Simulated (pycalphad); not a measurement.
Computed with pycalphad from the COST 507 light-alloy database (1999), at 1 atm. The database dates from 1999; later assessments differ in places, in temperatures and in the compounds included. Phase fractions are per mole of atoms.

Q: Give the equilibrium state of Ti-97.43W (wt.%) at 3277 °C.

A: LIQUID, fraction 0.863, with 97.1 W wt.%; BCC_A2, fraction 0.137, with 99.32 W wt.%.

BCC_A2 is bcc.
